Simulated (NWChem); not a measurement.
C₃H₄BFO; SMILES B1(CC(=O)C1)F

```xyz
10

O     -0.3091     2.2465     0.0000
C      0.0351     1.0870     0.0000
C      0.2176     0.0669     1.1542
B      0.0265    -1.0086     0.0000
F     -0.2431    -2.3064     0.0000
C      0.2176     0.0669    -1.1542
H      1.2790     0.0703     1.4979
H     -0.4261     0.1817     2.0485
H     -0.4261     0.1817    -2.0485
H      1.2790     0.0703    -1.4979
```
Atoms are numbered in this order, from 1.

All runs: NWChem. The geometry was optimised at PBE-D3(BJ)/def2-SVP. Level M06-2X/def2-SVP: energy and gradient on several grids; changes count from the extra-fine grid, which is no exact limit either.

```json
[
 {"grid": "xcoarse", "size of the energy change (μHa)": "10000", "largest change of a gradient component (μHa/bohr)": "4000", "time, medium = 1 (rough)": "about 1"},
 {"grid": "coarse", "size of the energy change (μHa)": "60", "largest change of a gradient component (μHa/bohr)": "500", "time, medium = 1 (rough)": "about 1"},
 {"grid": "medium", "size of the energy change (μHa)": "60", "largest change of a gradient component (μHa/bohr)": "200", "time, medium = 1 (rough)": "about 1"},
 {"grid": "fine", "size of the energy change (μHa)": "< 10", "largest change of a gradient component (μHa/bohr)": "< 30", "time, medium = 1 (rough)": "about 1"},
 {"grid": "xfine", "size of the energy change (μHa)": "< 10", "largest change of a gradient component (μHa/bohr)": "< 30", "time, medium = 1 (rough)": "3"}
]
```
